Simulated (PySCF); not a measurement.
SMILES CC(C)(C)CCC(=O)O (C₇H₁₄O₂), GFN2-xTB optimised geometry.

```
23

C      1.38     0.77    -1.21
C      0.83     0.01     0.00
C      1.38     0.63     1.29
C      1.29    -1.45    -0.08
C     -0.71     0.01     0.00
C     -1.39     1.38     0.00
C     -1.29     2.13     1.31
O     -0.96     3.28     1.43
O     -1.66     1.38     2.35
H      0.93     0.41    -2.13
H      1.19     1.84    -1.12
H      2.46     0.63    -1.28
H      1.15     1.69     1.34
H      2.47     0.53     1.31
H      0.97     0.13     2.16
H      0.90    -2.02     0.76
H      0.93    -1.91    -1.00
H      2.37    -1.51    -0.07
H     -1.06    -0.55     0.87
H     -1.05    -0.52    -0.89
H     -2.46     1.23    -0.18
H     -1.00     2.02    -0.79
H     -1.59     1.90     3.17
```

Density from PySCF 2.14.0 with CAM-B3LYP/def2-SVP at that geometry.

Minimum of the electron density along straight lines between bonded atoms, close to the bond critical point (lines longer than 1.1 times the sum of covalent radii, or with two minima, are not listed):

```csv
bond,length / Å,ρ at the minimum / e bohr⁻³,∇²ρ there / e bohr⁻⁵,position (fraction from the first atom)
C1–C2,1.530,0.246,-0.57,0.50
C2–C3,1.529,0.246,-0.57,0.50
C2–C4,1.533,0.245,-0.57,0.50
C2–C5,1.540,0.243,-0.56,0.50
C5–C6,1.533,0.241,-0.55,0.49
C6–C7,1.505,0.262,-0.66,0.47
C7–O8,1.203,0.422,0.28,0.33
C7–O9,1.340,0.304,-0.36,0.33
C1–H10,1.088,0.276,-1.01,0.62
C1–H11,1.087,0.278,-1.03,0.63
C1–H12,1.088,0.277,-1.02,0.63
C3–H13,1.087,0.279,-1.03,0.63
C3–H14,1.088,0.276,-1.02,0.63
C3–H15,1.088,0.277,-1.02,0.63
C4–H16,1.088,0.277,-1.02,0.63
C4–H17,1.088,0.277,-1.02,0.62
C4–H18,1.087,0.277,-1.02,0.63
C5–H19,1.092,0.279,-1.03,0.63
C5–H20,1.093,0.277,-1.01,0.62
C6–H21,1.094,0.274,-1.00,0.63
C6–H22,1.089,0.280,-1.06,0.64
O9–H23,0.970,0.345,-2.37,0.82
```
